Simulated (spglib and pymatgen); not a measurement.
**Pr3W(ClO2)3: one structure**

Space group P6₃/m (No. 176); a = b = 9.430 Å, c = 5.446 Å, α = β = 90.00°, γ = 120.00°

| atom | site | symmetry | x | y | z |
|---|---|---|---|---|---|
| Pr | 6h | m.. | 0.4045 | 0.3141 | 0.2500 |
| W | 2c | -6.. | 0.3333 | 0.6667 | 0.2500 |
| Cl | 6h | m.. | 0.0481 | 0.2405 | 0.2500 |
| O | 12i | 1 | 0.1602 | 0.6360 | 0.0187 |

Question: Which reflections appear in the electron diffraction pattern down [011]?

Answer: one of each Friedel pair, out to 0.49 1/Å (kinematic intensities, thin crystal, no double diffraction; above 0.5 % of the strongest):

```
hkl     g (1/Å)  d (Å)  I (%)
------  -------  -----  -----
100       0.122  8.167     13
200       0.245  4.083    5.9
2 -1 1    0.281  3.565     28
1 1 -1    0.281  3.565     28
300       0.367  2.722     17
3 -1 1    0.372  2.685    0.5
2 1 -1    0.372  2.685    100
1 -2 2    0.424  2.358    1.8
2 -2 2    0.441  2.265    6.1
0 2 -2    0.441  2.265    6.1
4 -1 1    0.478  2.091    1.9
3 1 -1    0.478  2.091    6.9
3 -2 2    0.490  2.042     41
1 2 -2    0.490  2.042     23
400       0.490  2.042     14
```

The structure is the DFT-relaxed one (GGA, GGA+U or r2SCAN) of Materials Project entry mp-555930. By spglib and pymatgen, symprec 0.01 Å.
